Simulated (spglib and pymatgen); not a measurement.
Simulated powder pattern, Cu Kα, λ = 1.54184 Å (kinematic, ideal powder, no thermal factors, no anomalous dispersion; the 14 strongest lines at most, above 1 %, up to 2θ = 90°):

```json
[
 {"2θ (°)": "13.87", "I/Imax (%)": "38"},
 {"2θ (°)": "14.83", "I/Imax (%)": "23"},
 {"2θ (°)": "15.74", "I/Imax (%)": "26"},
 {"2θ (°)": "20.36", "I/Imax (%)": "23"},
 {"2θ (°)": "24.15", "I/Imax (%)": "81"},
 {"2θ (°)": "26.38", "I/Imax (%)": "100"},
 {"2θ (°)": "28.46", "I/Imax (%)": "87"},
 {"2θ (°)": "28.95", "I/Imax (%)": "33"},
 {"2θ (°)": "40.30", "I/Imax (%)": "22"},
 {"2θ (°)": "43.87", "I/Imax (%)": "49"},
 {"2θ (°)": "45.24", "I/Imax (%)": "24"},
 {"2θ (°)": "47.53", "I/Imax (%)": "28"},
 {"2θ (°)": "49.46", "I/Imax (%)": "21"},
 {"2θ (°)": "56.92", "I/Imax (%)": "23"}
]
```

Problem. Pick the candidate that matches the pattern.
(A) BaO, Fm-3m (No. 225), a = b = c = 5.5808 Å, α = β = γ = 90.00°
(B) Na2S, Fm-3m (No. 225), a = b = c = 6.4983 Å, α = β = γ = 90.00°
(C) BaNa2, P6₃/mmc (No. 194), a = b = 7.3713 Å, c = 11.9472 Å, α = β = 90.00°, γ = 120.00°
(D) NaCl, Fm-3m (No. 225), a = b = c = 5.5881 Å, α = β = γ = 90.00°

Solution. C, BaNa2, P6₃/mmc (No. 194), a = b = 7.3713 Å, c = 11.9472 Å, α = β = 90.00°, γ = 120.00°

Other candidates: Na2S, DFT-relaxed, Materials Project mp-648; NaCl, DFT-relaxed, Materials Project mp-22862; BaO, DFT-relaxed, Materials Project mp-1342.

Structure: Materials Project mp-11820, relaxed with DFT. (spglib and pymatgen; tolerance 0.01 Å.)
